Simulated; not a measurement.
A set of related cells and their band gap.

Cell A: a slab of MgO (rock salt, Fm-3m) cut along (100), 12 atoms, square cell of 3.01 Å (9.0 Å²), symmetry P4/nmm, 10.7 Å thick under 16 Å of vacuum, in-plane vectors held at the crystal's; planes from bottom to top: MgO × 6; all atoms within 0.5 Å of the crystal's sites, in a cell too small to show a reconstruction; spin state with PBE: run without spin, k-point mesh 10×10×1.
```yaml
crystal:
  lattice:
    - [3.00829, 0.00000, 0.00000]
    - [0.00000, 3.00829, 0.00000]
    - [0.00000, 0.00000, 26.63590]
  atoms:
    - { symbol: Mg, position: [0.00000, 0.00000, 0.38003] }
    - { symbol: Mg, position: [0.50000, 0.50000, 0.30125] }
    - { symbol: Mg, position: [0.00000, 0.00000, 0.53990] }
    - { symbol: Mg, position: [0.50000, 0.50000, 0.46010] }
    - { symbol: Mg, position: [0.00000, 0.00000, 0.69875] }
    - { symbol: Mg, position: [0.50000, 0.50000, 0.61997] }
    - { symbol: O, position: [0.50000, 0.50000, 0.38034] }
    - { symbol: O, position: [0.00000, 0.00000, 0.29940] }
    - { symbol: O, position: [0.50000, 0.50000, 0.53996] }
    - { symbol: O, position: [0.00000, 0.00000, 0.46004] }
    - { symbol: O, position: [0.50000, 0.50000, 0.70060] }
    - { symbol: O, position: [0.00000, 0.00000, 0.61966] }
```

Cell B: a slab of MgO (rock salt, Fm-3m) cut along (111), 15 atoms, hexagonal cell of 3.01 Å (7.8 Å²), symmetry P-3m1, 16.4 Å thick under 16 Å of vacuum, in-plane vectors held at the crystal's; planes from bottom to top: H | O | Mg | O | Mg | O | Mg | O | Mg | O | Mg | O | Mg | O | H; added, foreign or displaced atoms, above the top plane and below the bottom plane: two times H bound to 1 O at 0.96 Å; spin state with PBE: run without spin, k-point mesh 11×11×1.
```
CELL_PARAMETERS angstrom
      3.00829     0.00000     0.00000
      1.50414     2.60525     0.00000
      0.00000     0.00000    32.69705
ATOMIC_POSITIONS crystal
  O  0.00000 0.00000 0.27917
  Mg 0.33333 0.33333 0.31189
  O  0.66667 0.66667 0.34970
  Mg 0.00000 0.00000 0.38731
  O  0.33333 0.33333 0.42487
  Mg 0.66667 0.66667 0.46244
  O  0.00000 0.00000 0.50000
  Mg 0.33333 0.33333 0.53756
  O  0.66667 0.66667 0.57513
  Mg 0.00000 0.00000 0.61269
  O  0.33333 0.33333 0.65030
  Mg 0.66667 0.66667 0.68811
  O  0.00000 0.00000 0.72083
  H  0.00000 0.00000 0.24976
  H  0.00000 0.00000 0.75024
```

Plane-wave PAW calculations with the program, its PAW set soft_1, cutoff 420 eV, 500 eV for r2SCAN. The structures are at rest with PBE, within the held lattices; other levels are single points on them. HSE06 runs on coarser k-point meshes, which give the PBE gaps of the finer ones within 0.03 eV. Neutral cells; Fermi-Dirac smearing of at most 0.05 eV in the solids, energies taken to zero width. The lattices are those relaxed with PBE, so at other levels the solids can be strained, which adds to the spread. No structure search was made; lower ones may exist. No correction for cell size. A dispersion term ran beside these levels; it doesn't touch the electrons. Gaps are highest filled to lowest empty Kohn-Sham level on the run's k-point mesh, states of defects and surfaces included; edges off the mesh make the true gap smaller, and under 0.08 eV counts as none.

**Question.** What does r2SCAN give for the band gap of each cell (eV)?

**Answer.** 
```csv
system,r2SCAN
A,4.26
B,3.27
```

With r2SCAN the value of A exceeds that of B by 0.99 eV.

**Question.** And at the other levels?

**Answer.** 
| cell | PBE | HSE06 |
|---|---|---|
| A | 3.61 | 4.97 |
| B | 2.57 | 3.79 |

With PBE the value of A exceeds that of B by 1.04 eV. With HSE06 the value of A exceeds that of B by 1.18 eV.
